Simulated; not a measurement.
Spin states of Al(Me)(OH)2, started from a rough parent molecule geometry. Each multiplicity (1, 3) was relaxed separately from this start (or a copy with other small noise):

```xyz
9

Al     0.4212     0.3371     0.0800
C     -1.0665    -0.8975    -0.1007
H     -0.7552    -1.8324    -0.5827
H     -1.9303    -0.5019    -0.6574
H     -1.4385    -1.2108     0.8864
O      0.2972     1.8139    -0.7704
H      0.2491     2.6657    -1.1797
O      1.7489    -0.0304     0.8872
H      2.4741    -0.3437     1.4374
```

Charge 0. Energies are electronic, without zero-point terms. Runs at multiplicity 5 are not shown (unconverged, doubtful or too high), so this orders the listed states alone. The multiplicity alone is fixed; the spatial state is the one that the search reached.

Results with B3LYP (VWN5)/def2-TZVP (unrestricted):

```json
[
 {"state": "singlet", "ΔE (kcal/mol)": "0.0", "<S²>": "0.00", "point group": "Cs", "bonding": "same bonds, trigonal planar", "Hessian": "minimum"},
 {"state": "triplet", "ΔE (kcal/mol)": "80.7", "<S²>": "2.01", "point group": "C1", "bonding": "complex of AlH2O2 + CH3 (closest contact H···O 2.6 Å)", "Hessian": "not converged to a minimum (a soft mode at 22i cm⁻¹ is left)"}
]
```

- singlet: distances Al1–C2 1.946 Å, Al1–O6 1.699 Å, Al1–O8 1.704 Å; angles at Al1 117, 119, 124°.
- triplet: distances Al1–O6 1.704 Å, Al1–O8 1.708 Å; angles at Al1 116°.

triplet: Which piece holds the spin is not read from the run.
triplet: Distances between the pieces and their soft modes are only loosely converged.
